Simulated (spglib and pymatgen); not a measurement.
Space group I4₁/amd, origin choice 1 (No. 141); a = 7.462 Å, b = 7.462 Å, c = 6.552 Å, α = 90.00°, β = 90.00°, γ = 90.00°

| atom | site | symmetry | x | y | z |
|---|---|---|---|---|---|
| La | 4a | -4m2 | 0.0000 | 0.0000 | 0.0000 |
| V | 4b | -4m2 | 0.0000 | 0.0000 | 0.5000 |
| O | 16h | .m. | 0.3223 | 0.0000 | 0.0827 |

### Question
How many optical modes are there at Γ, of which symmetry, and which show in IR and Raman spectra?

### Answer
Point group 4/mmm, 12 atoms in the primitive cell, 36 modes. Γ = 2A1g + A2g + 4B1g + B2g + 5Eg + A1u + 4A2u + B1u + 2B2u + 5Eu. Acoustic: A2u + Eu. IR active: 3A2u + 4Eu. Raman active: 2A1g + 4B1g + B2g + 5Eg. Silent: A2g + A1u + B1u + 2B2u. (Labels as in phonopy's character tables, standard setting.)

### Question
Can this crystal be polar, piezoelectric or chiral, and how many independent tensor components has it?

### Answer
| Quantity | Result |
|---|---|
| Point group | 4/mmm |
| Centre of inversion | yes |
| Chiral (Sohncke) group | no |
| Spontaneous polarisation | forbidden |
| Dielectric tensor | 2 independent; non-zero ε11, ε22, ε33 |
| Piezoelectric tensor | all zero |
| Elastic tensor | 6 independent; non-zero C11, C12, C13, C22, C23, C33, C44, C55, C66 |

(Cartesian frame: a along x, b in the xy plane; Voigt indices.)

Structure: Materials Project mp-19162, relaxed with DFT. (spglib and pymatgen; tolerance 0.01 Å.)
